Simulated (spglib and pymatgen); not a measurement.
**Li3Au: one structure**

A powder of Li$_{3}$Au is tetragonal.

Simulated powder pattern, Cu Kα1, λ = 1.54056 Å (kinematic, ideal powder, no thermal factors, no anomalous dispersion; the 18 strongest lines at most, above 1 %, up to 2θ = 90°):

```csv
2θ (°),I/Imax (%)
23.38,29
24.88,100
31.19,29
39.35,38
42.02,26
44.69,13
47.82,5.5
51.04,15
51.82,28
58.20,10
63.01,16
65.52,7.1
67.52,7.9
70.14,5.8
70.79,5.7
78.75,10
82.80,7.7
87.71,6.9
```

Q: Index the lines and give the lattice centring and cell parameters.

A: Centring I, a = b = 4.0521 Å, c = 7.6021 Å, α = β = γ = 90.00°. Lines: 23.38° (002), 24.88° (101), 31.19° (110), 39.35° (112), 42.02° (103), 44.69° (200), 47.82° (004), 51.04° (202), 51.82° (211), 58.20° (114), 63.01° (213), 65.52° (105), 67.52° (204), 70.14° (222), 70.79° (301), 78.75° (312), 82.80° (215), 87.71° (321). The structure behind the pattern has space group I4/mmm (No. 139); the lines alone need not fix it.

The structure is the DFT-relaxed one (GGA, GGA+U or r2SCAN) of Materials Project entry mp-1185200. Worked out with spglib and pymatgen to 0.01 Å.
